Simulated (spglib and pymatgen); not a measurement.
```
CELL_PARAMETERS angstrom
      5.59228     0.00000     0.00000
      1.46360     5.47294     0.00000
      1.01134     1.77101     5.30425
ATOMIC_POSITIONS crystal
  Ca 0.67750 0.63992 0.64401
  Ca 0.32250 0.36008 0.35599
  P  0.59979 0.80070 0.09545
  P  0.40021 0.19930 0.90455
  P  0.00691 0.19525 0.00146
  P  0.99309 0.80475 0.99854
  P  0.12674 0.82603 0.60699
  P  0.87326 0.17397 0.39301
```

**Question.** Give the reciprocal lattice vectors (with 2π) and the volume of the Brillouin zone.

**Answer.** rows in 1/Å:
```
 1.1235  -0.3005  -0.1139
 0.0000   1.1480  -0.3833
 0.0000   0.0000   1.1846
```

Zone volume 1.528 Å⁻³.

**Question.** How many irreducible k-points remain of a Γ-centred 8×10×8 mesh, with time reversal?

**Answer.** 324 of 640.

Coordinates from mp-9122 of the Materials Project (computed, not measured). By spglib and pymatgen, symprec 0.01 Å.
